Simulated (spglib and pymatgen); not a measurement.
CsLuS2 structure problem

The cell below is in an arbitrary setting: basis, origin, orientation and order of atoms are not standard.

```
CsLuS2
1.0
    6.59985    -1.06500    -5.03323
   -1.88865     1.98641    -2.89682
    6.20776     2.89719    -4.80579
Cs Lu S
1 1 2
Direct
  0.18440   0.00973   0.23218
  0.68440   0.50973   0.23218
  0.41032   0.78382   0.68400
  0.95849   0.23564   0.78035
```

Question: Determine the space group and list the independent atoms.

Answer: Trigonal, point group -3m, Pearson symbol hR4; the primitive cell holds 4 atoms. Sites, in one of the equivalent choices of origin:

Space group R-3m, hexagonal axes (No. 166); a = b = 3.988 Å, c = 24.135 Å, α = β = 90.00°, γ = 120.00°

```tsv
atom	site	symmetry	x	y	z
Cs	3a	-3m	0.0000	0.0000	0.0000
Lu	3b	-3m	0.0000	0.0000	0.5000
S	6c	3m	0.0000	0.0000	0.2259
```

Structure: Materials Project mp-561619, relaxed with DFT. Analysis: spglib and pymatgen, 0.01 Å.
